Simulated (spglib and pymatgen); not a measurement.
Space group Fm-3m (No. 225); a = 8.8245 Å, b = 8.8245 Å, c = 8.8245 Å, α = 90.00°, β = 90.00°, γ = 90.00°

```tsv
atom	site	symmetry	x	y	z
Na	4b	m-3m	0.5000	0.5000	0.5000
Tl	8c	-43m	0.2500	0.2500	0.2500
Mo	4a	m-3m	0.0000	0.0000	0.0000
F	24e	4m.m	0.0000	0.0000	0.2386
```

**Question.** Generate every atomic position in the conventional cell.

**Answer.** 40 atoms, in fractional coordinates:

```csv
atom,x,y,z
Na,0.0000,0.0000,0.5000
Na,0.0000,0.5000,0.0000
Na,0.5000,0.0000,0.0000
Na,0.5000,0.5000,0.5000
Tl,0.2500,0.2500,0.2500
Tl,0.2500,0.2500,0.7500
Tl,0.2500,0.7500,0.2500
Tl,0.2500,0.7500,0.7500
Tl,0.7500,0.2500,0.2500
Tl,0.7500,0.2500,0.7500
Tl,0.7500,0.7500,0.2500
Tl,0.7500,0.7500,0.7500
Mo,0.0000,0.0000,0.0000
Mo,0.0000,0.5000,0.5000
Mo,0.5000,0.0000,0.5000
Mo,0.5000,0.5000,0.0000
F,0.0000,0.0000,0.2386
F,0.0000,0.0000,0.7614
F,0.0000,0.2386,0.0000
F,0.0000,0.2614,0.5000
F,0.0000,0.5000,0.2614
F,0.0000,0.5000,0.7386
F,0.0000,0.7386,0.5000
F,0.0000,0.7614,0.0000
F,0.2386,0.0000,0.0000
F,0.2386,0.5000,0.5000
F,0.2614,0.0000,0.5000
F,0.2614,0.5000,0.0000
F,0.5000,0.0000,0.2614
F,0.5000,0.0000,0.7386
F,0.5000,0.2386,0.5000
F,0.5000,0.2614,0.0000
F,0.5000,0.5000,0.2386
F,0.5000,0.5000,0.7614
F,0.5000,0.7386,0.0000
F,0.5000,0.7614,0.5000
F,0.7386,0.0000,0.5000
F,0.7386,0.5000,0.0000
F,0.7614,0.0000,0.0000
F,0.7614,0.5000,0.5000
```

The structure is the DFT-relaxed one (GGA, GGA+U or r2SCAN) of Materials Project entry mp-555970. By spglib and pymatgen, symprec 0.01 Å.
